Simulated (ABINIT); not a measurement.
Worked example: self-consistent single point of CdTe (R3m, 2 atoms in the cell) in ABINIT.

Computed with PBE, PAW (JTH v2.0 PBE PAW) (plane waves; ABINIT).

```
CELL_PARAMETERS angstrom
      0.00000     3.24972     3.24972
      3.24972     0.00000     3.24972
      3.24972     3.24972     0.00000
ATOMIC_POSITIONS crystal
  Cd 0.00444 0.00444 0.00444
  Te 0.25000 0.25000 0.25000
```

Reference input (self-consistent single point, DFT, PBE, plane waves, PAW (JTH v2.0 PBE PAW)): pseudos = [Cd.GGA_PBE-JTH.xml, Te.GGA_PBE-JTH.xml]; ecut = 544 eV; pawecutdg = 1088 eV; pawxcdev = 0; ixc = 11; occopt = 3; tsmear = 0.05 eV; ngkpt = 3 3 3; nshiftk = 1; shiftk = 0 0 0; potentials = JTH v2.0 PBE PAW; nband = 14. This run's input differs from it in these lines:

```diff
@@ -21,3 +21,3 @@
 tsmear 0.05 eV
-nband 14
+nband 11
 kptopt 1
```

The program printed (abridged):

```
--- !BeginCycle
solver: {iscf: 17, nstep: 60, nline: 4, wfoptalg: 10, }
tolerances: {toldfe: 1.00E-09, }
...

     iter   Etot(hartree)      deltaE(h)  residm     nres2
 ETOT  1  -55.781073233166    -5.578E+01 1.438E-01 3.353E+00
 ETOT  2  -55.895595640018    -1.145E-01 2.814E-02 9.164E-01
 ETOT  3  -55.893066568283     2.529E-03 8.463E-03 7.943E-02
 ETOT  4  -55.898465337283    -5.399E-03 7.453E-02 1.001E+02
 ETOT  5  -55.930683904054    -3.222E-02 5.043E-02 1.930E+03
   [... 51 lines left out ...]
 ETOT 57  -55.929560319827    -2.048E-03 1.825E-03 1.778E+01
 ETOT 58  -56.024943305548    -9.538E-02 2.212E-03 1.117E+04
 ETOT 59  -55.944739302659     8.020E-02 5.856E-04 2.793E+01
 ETOT 60  -55.987476420105    -4.274E-02 1.480E-03 5.846E+03

 Cartesian components of stress tensor (hartree/bohr^3)
  sigma(1 1)=  3.63869069E-02  sigma(3 2)=  1.87868277E-06
  sigma(2 2)=  3.63869069E-02  sigma(3 1)=  1.87868277E-06
  sigma(3 3)=  3.63869069E-02  sigma(2 1)=  1.87868277E-06
 scprqt:  WARNING -
  nstep=   60 was not enough SCF cycles to converge;
  maximum energy difference=  4.274E-02 exceeds toldfe=  1.000E-09

 ----iterations are completed or convergence reached----

 reduced coordinates (array xred) for    2 atoms
       0.004442000000      0.004442000000      0.004442000000
       0.250000000000      0.250000000000      0.250000000000
   [... lines left out ...]
 Fermi (or HOMO) energy (eV) =  -3.63939   Average Vxc (eV)=  -8.24519
   [... lines left out ...]
 Eigenvalues (   eV  ) for nkpt=   6  k points:
 prteigrs : prtvol=0 or 1, do not print more k-points.

--- !EnergyTerms
kinetic             :  3.93297007461420E+01
hartree             :  1.52429087731139E+01
xc                  : -7.00317061267423E+00
Ewald energy        : -3.82945063345527E+01
psp_core            :  5.28496231066233E+00
local_psp           : -4.50035876458720E+01
internal            : -3.02336878332875E+01
'-kT*entropy'       : -2.26867639789092E-03
total_energy        : -3.02359565096854E+01
total_energy_eV     : -8.22762218959314E+02
...

-Cartesian components of stress tensor (GPa)         [Pressure= -1.0705E+03 GPa]
- sigma(1 1)=  1.07053958E+03  sigma(3 2)=  5.52727461E-02
- sigma(2 2)=  1.07053958E+03  sigma(3 1)=  5.52727461E-02
- sigma(3 3)=  1.07053958E+03  sigma(2 1)=  5.52727461E-02

 Calculation completed.
```

The run ended unconverged after 60 iterations. 

The starting cell has typed, rounded lattice constants, without a prior relaxation at this level. Its lattice was rescaled by up to half a per cent. One atom was moved a little off its site on purpose.

Cost on one core of a shared machine: roughly 40 s.
